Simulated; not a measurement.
Consider NiI2 (1T sheet).

The cell holds 3 atoms: 1 Ni and 2 I. Its edges and angles: a = 3.858 Å, b = 3.858 Å, c = 30.653 Å, α = 90.0°, β = 90.0°, γ = 120.0°. Vacuum lies along c.

```
Ni I
1.0
     0.00000    2.72826    2.72826
     2.72826   -2.72826    0.00000
    17.69778   17.69778  -17.69778
Ni I
1 2
Direct
  0.00000 0.00000 0.31688
  0.33333 0.66667 0.36614
  0.66667 0.33333 0.26762
```

The structure was relaxed with PBE. The structure was generated from a model, not taken from a measurement. The runs that relaxed it are not among those shown. The program's search for lower electronic states was switched off, so nothing shows that the state found is the lowest. Spin-orbit coupling is left out unless a run names it. PAW set soft_2, made with PBE.

A constrained-RPA run (non-magnetic PBE; Ni eg, bands v1 to c1, 6×6×1 mesh, medium accuracy) builds 2 functions on bands 0.91 eV wide, with 2.0 electrons in the window. The bare on-site interaction is 11.6 eV and the bare J 0.47 eV.

Question: What U and J survive the screening?

On the Ni eg shell, U = 2.24 eV (19 % of the bare value), U′ = 1.68 eV, J = 0.28 eV.

The parent state is non-magnetic and the interaction static (zero frequency); U depends on the window and the orbitals, so it belongs to this model alone.

Measured cost: 2.6 min on 8 threads of Arm Neoverse V2, shared host (SCF and constrained RPA, PBE, NiI2, 3 atoms, k-mesh 6×6×1, cutoff 420 eV, screening k-mesh 6×6×1).

[Paths, hosts, dates, memory and timing lines, banners, echoed tables and standing remarks are left out of the program output.]

[Logs are printed without paths, hosts, clocks, repeated set-up lines and the standing remarks that a program may print on its own settings, such as how far it seeks lower states.]

[Runs of the session that timed out or met a known fault of the program may be left out.]

[Hosts, paths, dates, database ids (printed as entryN), source tags and the programs' standing remarks are cut or masked in the printed files.]
